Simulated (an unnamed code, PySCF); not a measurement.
Bond stretch in SiF, doublet.

Levels of theory: UKS-PBE = unrestricted PBE/cc-pVDZ (unnamed code); UKS-M06-2X = unrestricted M06-2X/cc-pVDZ in PySCF; UCCSD(T) = CCSD(T) on UHF/cc-pVDZ, 6 core orbitals frozen (PySCF).

Energies relative to the lowest point of each curve near equilibrium, in kJ/mol; the last columns give the difference from UCCSD(T):

| R / Å | UKS-PBE | UKS-M06-2X | UCCSD(T) | UKS-PBE − UCCSD(T) | UKS-M06-2X − UCCSD(T) |
|---|---|---|---|---|---|
| 1.21 | 731.4 | 709.1 | 731.3 | 0.1 | -22.2 |
| 1.28 | 451.5 | 431.7 | 449.1 | 2.4 | -17.4 |
| 1.38 | 204.5 | 189.2 | 201.0 | 3.5 | -11.8 |
| 1.45 | 103.9 | 92.1 | 100.6 | 3.4 | -8.5 |
| 1.53 | 37.5 | 29.7 | 34.9 | 2.6 | -5.2 |
| 1.55 | 27.0 | 20.3 | 24.7 | 2.3 | -4.4 |
| 1.61 | 6.8 | 3.3 | 5.5 | 1.3 | -2.2 |
| 1.67 | 0.0 | 0.0 | 0.0 | 0.0 | 0.0 |
| 1.72 | 2.0 | 5.0 | 3.3 | -1.3 | 1.7 |
| 1.78 | 11.2 | 18.0 | 14.2 | -3.0 | 3.8 |
| 1.86 | 31.7 | 43.7 | 37.3 | -5.6 | 6.4 |
| 2.02 | 88.0 | 111.1 | 99.3 | -11.4 | 11.7 |
| 2.17 | 147.2 | 180.8 | 164.1 | -16.8 | 16.7 |

UKS-PBE is furthest from UCCSD(T) at 2.17 (-16.8 kJ/mol, below); its mean absolute difference over the points is 4.1 kJ/mol.

UKS-M06-2X is furthest from UCCSD(T) at 1.21 (-22.2 kJ/mol, below); its mean absolute difference over the points is 8.6 kJ/mol.

The scan ran from 1.21 to 6.40 Å; beyond the distances shown one of the unrestricted levels run for this scan, shown here or not, changes its spin distribution in one step.
